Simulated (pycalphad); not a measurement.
Phase fractions of Nb-39.41Ti (wt.%)

CALPHAD calculation (pycalphad, COST 507 light-alloy database (1999)), 1 atm. The database dates from 1999; later assessments differ in places, in temperatures and in the compounds included. Amounts are mole fractions of atoms. Diffusion is slow at the low end, where real alloys seldom reach equilibrium.

```tsv
T (K)	liquid	bcc	hcp
2300	1.000	-	-
2200	0.370	0.630	-
900	-	(withheld)	-
800	-	0.593	0.407
700	-	0.472	0.528
600	-	(withheld)	(withheld)
500	-	0.446	0.554
```

Task: Fill in the missing entries.

Result: 
- 900, bcc: 1.000
- 600, bcc: 0.453
- 600, hcp: 0.547
